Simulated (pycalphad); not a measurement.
Computed with pycalphad from the COST 507 light-alloy database (1999), at 1 atm. The data set is of 1999 and partly superseded. Phase fractions are per mole of atoms.

Task: Give the equilibrium state of Cr-1.463Cu (wt.%) at 1150 K.

Result: 
```
T = 1150.00 K, P = 101325 Pa, N = 1 mol of atoms
G = -45587 J/mol, H = 24306 J/mol, S = 60.78 J/(mol K)  (SER reference)
chemical potentials (J/mol): Cr -45455, Cu -56423
phase             fraction      x(Cr)      x(Cu)
BCC_A2              0.9880     1.0000   6.28e-10
FCC_A1              0.0120     0.0018     0.9982
```

Task: Give the equilibrium state of Cr-1.463Cu (wt.%) at 1750 K.

Result: 
```
T = 1750.00 K, P = 101325 Pa, N = 1 mol of atoms
G = -87177 J/mol, H = 48653 J/mol, S = 77.62 J/(mol K)  (SER reference)
chemical potentials (J/mol): Cr -86934, Cu -107214
phase             fraction      x(Cr)      x(Cu)
BCC_A2              0.9852     1.0000   6.59e-07
LIQUID              0.0148     0.1872     0.8128
```

FCC_A1 is fcc; BCC_A2 is bcc.
